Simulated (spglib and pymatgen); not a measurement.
Space group Cccm (No. 66); a = 5.9329 Å, b = 10.4164 Å, c = 10.4612 Å, α = 90.00°, β = 90.00°, γ = 90.00°

| atom | site | symmetry | x | y | z |
|---|---|---|---|---|---|
| Eu | 4b | 222 | 0.0000 | 0.5000 | 0.2500 |
| Al | 8l | ..m | 0.0011 | 0.2391 | 0.5000 |
| S | 8l | ..m | 0.2667 | 0.0873 | 0.0000 |
| S | 8k | ..2 | 0.2500 | 0.2500 | 0.3368 |

Task: How many optical modes are there at Γ, of which symmetry, and which show in IR and Raman spectra?

Result: Point group mmm, 14 atoms in the primitive cell, 42 modes. Γ = 5Ag + 6B1g + 5B2g + 5B3g + 3Au + 4B1u + 7B2u + 7B3u. Acoustic: B1u + B2u + B3u. IR active: 3B1u + 6B2u + 6B3u. Raman active: 5Ag + 6B1g + 5B2g + 5B3g. Silent: 3Au. (Labels as in phonopy's character tables, standard setting.)

Coordinates from mp-1103889 of the Materials Project (computed, not measured). (spglib and pymatgen; tolerance 0.01 Å.)
